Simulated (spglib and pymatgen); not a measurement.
Simulated powder pattern, Fe Kα, λ = 1.93735 Å (kinematic, ideal powder, no thermal factors, no anomalous dispersion; the 14 strongest lines at most, above 1 %, up to 2θ = 90°):

```tsv
2θ (°)	I/Imax (%)
17.88	14
25.64	100
29.92	38
31.43	14
40.35	77
40.99	9.5
45.20	34
51.62	8.6
55.58	16
58.50	21
62.17	26
71.00	10
71.89	21
80.13	21
```

Task: Pick the candidate that matches the pattern.
A. CdFeSn(PO4)3, R3c, hexagonal axes (No. 161), a = b = 8.7317 Å, c = 22.0158 Å, α = β = 90.00°, γ = 120.00°
B. CaFeSn(PO4)3, R3c, hexagonal axes (No. 161), a = b = 8.6294 Å, c = 21.9890 Å, α = β = 90.00°, γ = 120.00°
C. TiCdFe(PO4)3, R3c, hexagonal axes (No. 161), a = b = 8.6535 Å, c = 21.7402 Å, α = β = 90.00°, γ = 120.00°
D. CdFe2Sb2(PO4)6, R-3, hexagonal axes (No. 148), a = b = 8.3251 Å, c = 22.0561 Å, α = β = 90.00°, γ = 120.00°

Result: A, CdFeSn(PO4)3, R3c, hexagonal axes (No. 161), a = b = 8.7317 Å, c = 22.0158 Å, α = β = 90.00°, γ = 120.00°

Other candidates: TiCdFe(PO4)3, DFT-relaxed, Materials Project mp-695054; CaFeSn(PO4)3, DFT-relaxed, Materials Project mp-743601; CdFe2Sb2(PO4)6, DFT-relaxed, Materials Project mp-703231.

The structure is the DFT-relaxed one (GGA, GGA+U or r2SCAN) of Materials Project entry mp-684826. (spglib and pymatgen; tolerance 0.01 Å.)
